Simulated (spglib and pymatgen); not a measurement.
## Mn(SbO3)2 in P321

Space group P321 (No. 150); a = b = 8.831 Å, c = 4.719 Å, α = β = 90.00°, γ = 120.00°

```json
[
 {"atom": "Mn", "site": "3e", "symmetry": ".2.", "x": "0.0000", "y": "0.6324", "z": "0.0000"},
 {"atom": "Sb", "site": "1a", "symmetry": "32.", "x": "0.0000", "y": "0.0000", "z": "0.0000"},
 {"atom": "Sb", "site": "2d", "symmetry": "3..", "x": "0.6667", "y": "0.3333", "z": "0.4933"},
 {"atom": "Sb", "site": "3f", "symmetry": ".2.", "x": "0.6950", "y": "0.6950", "z": "0.5000"},
 {"atom": "O", "site": "6g", "symmetry": "1", "x": "0.2212", "y": "0.4451", "z": "0.2807"},
 {"atom": "O", "site": "6g", "symmetry": "1", "x": "0.5289", "y": "0.1168", "z": "0.2698"},
 {"atom": "O", "site": "6g", "symmetry": "1", "x": "0.2136", "y": "0.1100", "z": "0.2362"}
]
```

Question: Expand the sites to the full conventional cell.

Answer: 27 atoms, in fractional coordinates:

| atom | x | y | z |
|---|---|---|---|
| Mn | 0.0000 | 0.6324 | 0.0000 |
| Mn | 0.3676 | 0.3676 | 0.0000 |
| Mn | 0.6324 | 0.0000 | 0.0000 |
| Sb | 0.0000 | 0.0000 | 0.0000 |
| Sb | 0.3333 | 0.6667 | 0.5067 |
| Sb | 0.6667 | 0.3333 | 0.4933 |
| Sb | 0.0000 | 0.3050 | 0.5000 |
| Sb | 0.3050 | 0.0000 | 0.5000 |
| Sb | 0.6950 | 0.6950 | 0.5000 |
| O | 0.2212 | 0.4451 | 0.2807 |
| O | 0.2239 | 0.7788 | 0.2807 |
| O | 0.4451 | 0.2212 | 0.7193 |
| O | 0.5549 | 0.7761 | 0.2807 |
| O | 0.7761 | 0.5549 | 0.7193 |
| O | 0.7788 | 0.2239 | 0.7193 |
| O | 0.1168 | 0.5289 | 0.7302 |
| O | 0.4121 | 0.8832 | 0.7302 |
| O | 0.4711 | 0.5879 | 0.7302 |
| O | 0.5289 | 0.1168 | 0.2698 |
| O | 0.5879 | 0.4711 | 0.2698 |
| O | 0.8832 | 0.4121 | 0.2698 |
| O | 0.1036 | 0.8900 | 0.7638 |
| O | 0.1100 | 0.2136 | 0.7638 |
| O | 0.2136 | 0.1100 | 0.2362 |
| O | 0.7864 | 0.8964 | 0.7638 |
| O | 0.8900 | 0.1036 | 0.2362 |
| O | 0.8964 | 0.7864 | 0.2362 |

Coordinates from mp-22576 of the Materials Project (computed, not measured). (spglib and pymatgen; tolerance 0.01 Å.)
